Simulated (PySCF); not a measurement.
GeHF₂Br, SMILES [F][GeH]([Br])[F].

Geometry optimised at B3LYP-D3(BJ)/def2-SVP. The structure was generated by enumeration, and PubChem lists no compound with its InChIKey, so it may never have been made.

The numbers are results of B3LYP-D3(BJ)/def2-SVP in PySCF, not measurements.

Frequencies are harmonic and unscaled.

Computed normal modes with their intensities:
```tsv
mode	ν (cm⁻¹)	IR (km/mol)	Raman (Å⁴/amu)	depolarisation	moving atoms (share of kinetic energy)
1	155	2.3	1.3	0.75	F 72 %, Ge 15 %, Br 13 %
2	191	12.4	1.8	0.57	F 69 %, Br 21 %, Ge 9 %
3	247	22.4	0.9	0.75	F 74 %, Ge 25 %
4	327	46.3	6.5	0.22	Ge 53 %, Br 42 %
5	701	155.9	18.8	0.50	H 82 %, F 10 %
6	719	41.2	13.3	0.75	H 95 %
7	729	31.5	7.3	0.29	F 75 %, H 13 %, Ge 12 %
8	747	70.1	2.6	0.75	F 76 %, Ge 24 %
9	2209	52.3	189.6	0.21	H 99 %
```
